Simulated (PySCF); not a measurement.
Gas-phase reaction: Sn₂O₂ + 3 F₂O ⇌ 2 SnF₃ + 5 O

Computed with PySCF and rigid-rotor harmonic-oscillator thermochemistry at 1 bar. † marks an energy on the PBE0/def2-TZVP geometry and frequencies; other levels use their own. MP2 and CCSD(T) freeze the core. Open shells (unrestricted): SnF₃ (multiplicity 2), O (multiplicity 3); the rest are closed-shell singlets. Spin-orbit splitting is ignored; it lowers the true energy and changes the entropy of O. Sn: scalar-relativistic def2 core potential, no spin-orbit coupling. Sn₂O₂, SnF₃: computed as isolated molecules; such fragments, hydroxides, amides, oligomers or adducts are transient or little studied in the gas. MP2 isn't extrapolated to the basis-set limit. CCSD(T) isn't extrapolated to the basis-set limit. Warning, large T1 diagnostic: Sn₂O₂ (CCSD(T)/def2-TZVPP†).

| level | ΔH°(298 K), kJ |
|---|---|
| CCSD(T)/def2-TZVPP† | -42 |
| HF/def2-TZVP† | ? |
| M06-2X/def2-TZVP† | ? |
| MP2/def2-TZVPP† | ? |
| PBE0/def2-TZVP | 23 |
| LDA/def2-TZVP† | 756 |

### Question
Some entries are withheld; supply them.

### Answer

- HF/def2-TZVP†, ΔH°(298 K), kJ: -1372
- M06-2X/def2-TZVP†, ΔH°(298 K), kJ: -74
- MP2/def2-TZVPP†, ΔH°(298 K), kJ: 38
